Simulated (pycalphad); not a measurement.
All values are pycalphad results on the COST 507 light-alloy database (1999) (1 atm), not direct measurements. The data set is of 1999 and partly superseded. Amounts are mole fractions of atoms. Diffusion is slow at the low end, where real alloys seldom reach equilibrium.

Problem. Give the equilibrium state of Mg-95.4Zn (at.%) at 350 K.

Solution. hcp (Zn), fraction 0.701, with >99.99 Zn at.%; MG2ZN11, fraction 0.299, with 84.6 Zn at.%.

Database names, with the compositions (at.%) that they take in these runs: MG2ZN11: Zn 85 Mg 15.
